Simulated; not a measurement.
The work function (top / bottom face where they differ) in a series of structures.

Cell A: a stack of composition Sc2NO2 on the in-plane vectors of Sc (hcp, P6₃/mmc) (0001), but not a cut of that crystal, 5 atoms, hexagonal cell of 3.32 Å (9.5 Å²), symmetry P-3m1, 4.3 Å thick under 16 Å of vacuum, so it may be strained; planes from bottom to top: O | Sc | N | Sc | O; foreign atoms: N bound to 6 Sc at 2.38 Å; two times O bound to 3 Sc at 2.05 Å; a model cell; partly filled levels (a metallic host or states in the gap) with PBE; spin state with PBE: run without spin, k-point mesh 16×16×1.
```
Sc2NO2
1.0
    3.31775     0.00000     0.00000
    1.65887     2.87325     0.00000
    0.00000     0.00000    20.31935
N Sc O
1 2 2
Direct
  0.00000   0.00000   0.50000
  0.33333   0.33333   0.56934
  0.66667   0.66667   0.43066
  0.66667   0.66667   0.60586
  0.33333   0.33333   0.39414
```

Cell B: a stack of composition Sc2NO2 on the in-plane vectors of Sc (hcp, P6₃/mmc) (0001), but not a cut of that crystal, 5 atoms, hexagonal cell of 3.32 Å (9.5 Å²), symmetry P-3m1, 4.6 Å thick under 16 Å of vacuum, so it may be strained; planes from bottom to top: O | Sc | N | Sc | O; foreign atoms: N bound to 6 Sc at 2.40 Å; two times O bound to 3 Sc at 2.09 Å; a model cell; partly filled levels (a metallic host or states in the gap) with PBE; spin state with PBE: run without spin, k-point mesh 16×16×1.
```
Sc2NO2
1.0
    3.31775     0.00000     0.00000
    1.65887     2.87325     0.00000
    0.00000     0.00000    20.31935
N Sc O
1 2 2
Direct
  0.00000   0.00000   0.50000
  0.33333   0.33333   0.57133
  0.66667   0.66667   0.42867
  0.00000   0.00000   0.61285
  0.00000   0.00000   0.38715
```

Plane-wave PAW calculations with the program, its default PAW set, cutoff 420 eV, 500 eV for r2SCAN. The structures are at rest with PBE, within the held lattices; other levels are single points on them. Neutral cells; Fermi-Dirac smearing of at most 0.10 eV in the solids, energies taken to zero width. The lattices are those relaxed with PBE or held as stated, so at other levels the solids can be strained, which adds to the spread. No structure search was made; lower ones may exist. Values are for these cell sizes. A dispersion term ran beside these levels; it doesn't touch the electrons. Vacuum level less Fermi level; the slabs are metallic.

Problem. Predict the work function (top / bottom face where they differ) (eV) of each cell with PBE.

Solution. 
```
cell   PBE
----  ----
A     6.93
B     5.64
```

With PBE the top face's value of A exceeds that of B by 1.29 eV.

Problem. Does the picture change with the functional?

Solution. 
| system | r2SCAN |
|---|---|
| A | 7.24 |
| B | 5.82 |

With r2SCAN the top face's value of A exceeds that of B by 1.42 eV.
